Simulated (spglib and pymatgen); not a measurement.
Consider the following.

```
CELL_PARAMETERS angstrom
      0.00000     5.24219     5.24219
      5.24219     0.00000     5.24219
      5.24219     5.24219     0.00000
ATOMIC_POSITIONS crystal
  Nd 0.62500 0.12500 0.62500
  Nd 0.62500 0.62500 0.62500
  Nd 0.12500 0.62500 0.62500
  Nd 0.62500 0.62500 0.12500
  Mo 0.12500 0.12500 0.12500
  Mo 0.62500 0.12500 0.12500
  Mo 0.12500 0.12500 0.62500
  Mo 0.12500 0.62500 0.12500
  O  0.04364 0.45636 0.45636
  O  0.20636 0.79364 0.20636
  O  0.45636 0.04364 0.04364
  O  0.79364 0.20636 0.79364
  O  0.45636 0.04364 0.45636
  O  0.20636 0.20636 0.79364
  O  0.04364 0.45636 0.04364
  O  0.79364 0.79364 0.20636
  O  0.45636 0.45636 0.04364
  O  0.79364 0.20636 0.20636
  O  0.04364 0.04364 0.45636
  O  0.20636 0.79364 0.79364
  O  0.50000 0.50000 0.50000
  O  0.75000 0.75000 0.75000
```

Reduce this cell to its standard setting and name the space group.

Cubic, point group m-3m, Pearson symbol cF88; the primitive cell holds 22 atoms. Sites, in one of the equivalent choices of origin:

Space group Fd-3m, origin choice 1 (No. 227); a = 10.4844 Å, b = 10.4844 Å, c = 10.4844 Å, α = 90.00°, β = 90.00°, γ = 90.00°

```json
[
 {"atom": "Nd", "site": "16c", "symmetry": ".-3m", "x": "0.1250", "y": "0.1250", "z": "0.1250"},
 {"atom": "Mo", "site": "16d", "symmetry": ".-3m", "x": "0.6250", "y": "0.6250", "z": "0.6250"},
 {"atom": "O", "site": "48f", "symmetry": "2.mm", "x": "0.0000", "y": "0.0000", "z": "0.2936"},
 {"atom": "O", "site": "8a", "symmetry": "-43m", "x": "0.0000", "y": "0.0000", "z": "0.0000"}
]
```

Structure: Materials Project mp-33803, relaxed with DFT. (spglib and pymatgen; tolerance 0.01 Å.)
